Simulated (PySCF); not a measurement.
C₂H₂BFO₂, SMILES O=C1COB1F.

Geometry optimised at B3LYP-D3(BJ)/def2-SVP. The structure was generated by enumeration, and PubChem lists no compound with its InChIKey, so it may never have been made.

All values below come from ωB97X/def2-TZVP (PySCF).

Symmetry labels are those of the subgroup Cs that the program uses (full group Cs).

Computed valence orbital energies around the gap with their symmetry:
```tsv
orbital	symmetry	energy (eV)
HOMO−7	A'	-16.54
HOMO−6	A"	-16.08
HOMO−5	A'	-15.26
HOMO−4	A'	-15.18
HOMO−3	A"	-14.00
HOMO−2	A'	-13.22
HOMO−1	A"	-12.45
HOMO	A'	-9.99
LUMO	A"	-0.01
LUMO+1	A'	2.82
LUMO+2	A'	3.56
LUMO+3	A"	3.62
```
